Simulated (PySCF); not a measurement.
Gas-phase reaction: 2 H3SiSiCl3 + H2 → 2 SiH2Cl2 + 2 SiH2Cl

Computed with PySCF and rigid-rotor harmonic-oscillator thermochemistry at 1 bar. † marks an energy on the PBE0/def2-TZVP geometry and frequencies; other levels use their own. MP2 freezes the core. 6-31G* has spherical d functions here. Open shells (unrestricted): SiH2Cl (multiplicity 2); the rest are closed-shell singlets. B3LYP is the form with VWN-RPA correlation. H3SiSiCl3, SiH2Cl: computed as isolated molecules; such fragments, hydroxides, amides, oligomers or adducts are transient or little studied in the gas. MP2 isn't extrapolated to the basis-set limit; its ΔH°(298 K) is 304.5 kJ in def2-SVP and 322.8 kJ in def2-TZVPP. The harmonic model lacks anharmonicity and excited electronic states, which grow with temperature; levels with a mode under 35 cm⁻¹ are left out. Internal rotation in H3SiSiCl3 is treated as a harmonic vibration of one conformer, which makes the entropy rough.

```tsv
level	ΔE electronic, kJ	ΔH°(298 K), kJ	ΔS°(298 K), J/K	ΔG°(1200 K), kJ
B3LYP/6-31G*	288	287	219	52
BLYP/def2-TZVP†	270	269	215	40
HF/6-31G*	183	185	225	-56
MP2/def2-SVP†	305	305	215	75
PBE0/def2-SVP†	314	314	215	84
PBE0/def2-TZVP	305	304	215	75
ωB97M-V/def2-TZVP†	329	328	215	99
```
ΔH° is lowest at HF/6-31G* and highest at ωB97M-V/def2-TZVP†. No reference value is set beside these.
